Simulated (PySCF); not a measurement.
Gas-phase reaction: F2 + 2 SnCl2 → SnF2 + SnCl4

Energies from PySCF, thermal terms from the rigid-rotor harmonic-oscillator model, ideal gas at 1 bar. † marks an energy on the PBE0/def2-TZVP geometry and frequencies; other levels use their own. CCSD(T) freezes the core. All species are closed-shell singlets. B3LYP is the form with VWN-RPA correlation. Sn: scalar-relativistic def2 core potential, no spin-orbit coupling. CCSD(T) isn't extrapolated to the basis-set limit.

```json
[
 {"level": "B3LYP/def2-TZVP†", "ΔH°(298 K), kJ": "(withheld)"},
 {"level": "CCSD(T)/def2-SVP†", "ΔH°(298 K), kJ": "(withheld)"},
 {"level": "M06-2X/def2-TZVP†", "ΔH°(298 K), kJ": "(withheld)"},
 {"level": "PBE/def2-SVP", "ΔH°(298 K), kJ": "-511"},
 {"level": "PBE0/def2-TZVP", "ΔH°(298 K), kJ": "-577"},
 {"level": "r2SCAN/def2-TZVP†", "ΔH°(298 K), kJ": "-590"},
 {"level": "LDA/def2-TZVP†", "ΔH°(298 K), kJ": "-586"}
]
```

Task: Complete the blanks.

Result: 
- B3LYP/def2-TZVP†, ΔH°(298 K), kJ: -554
- CCSD(T)/def2-SVP†, ΔH°(298 K), kJ: -582
- M06-2X/def2-TZVP†, ΔH°(298 K), kJ: -631
